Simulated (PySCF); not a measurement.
Gas-phase reaction: 2 GeH2Cl2 + C4H6 (butadiene) = GeCl4 + GeH2 + 2 C2H4

Method: PySCF energies (xtb for GFN2) plus ideal-gas RRHO corrections (1 bar). † marks an energy on the PBE0/def2-TZVP geometry and frequencies; other levels use their own. MP2 freezes the core. 6-31G* has spherical d functions here. All species are closed-shell singlets. B3LYP is the form with VWN-RPA correlation. Ge: all electrons, no relativistic terms. GeH2: computed as isolated molecules; such fragments, hydroxides, amides, oligomers or adducts are transient or little studied in the gas. MP2 isn't extrapolated to the basis-set limit.

| level | ΔH°(298 K), kJ |
|---|---|
| B3LYP/6-31G* | [?] |
| GFN2-xTB | 136 |
| MP2/def2-SVP† | 188 |
| MP2/def2-TZVPP† | [?] |
| PBE/def2-SVP | [?] |
| ωB97M-V/def2-TZVP† | 165 |

Problem. Complete the blanks.

Solution. 
- B3LYP/6-31G*, ΔH°(298 K), kJ: 164
- MP2/def2-TZVPP†, ΔH°(298 K), kJ: 193
- PBE/def2-SVP, ΔH°(298 K), kJ: 186
